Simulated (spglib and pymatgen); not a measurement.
Space group C2/m (No. 12); a = 10.6243 Å, b = 6.1512 Å, c = 6.2210 Å, α = γ = 90.00°, β = 124.97°

```tsv
atom	site	symmetry	x	y	z
Ba	4i	m	0.2461	0.0000	0.2384
La	2c	2/m	0.5000	0.5000	0.5000
Nb	2b	2/m	0.0000	0.5000	0.0000
O	4i	m	0.2721	0.0000	0.7032
O	8j	1	0.4615	0.2325	0.1884
```

Task: How many optical modes are there at Γ, of which symmetry, and which show in IR and Raman spectra?

Result: Point group 2/m, 10 atoms in the primitive cell, 30 modes. Γ = 7Ag + 5Bg + 7Au + 11Bu. Acoustic: Au + 2Bu. IR active: 6Au + 9Bu. Raman active: 7Ag + 5Bg. Silent: none. (Labels as in phonopy's character tables, standard setting.)

Coordinates from mp-553281 of the Materials Project (computed, not measured). (spglib and pymatgen; tolerance 0.01 Å.)
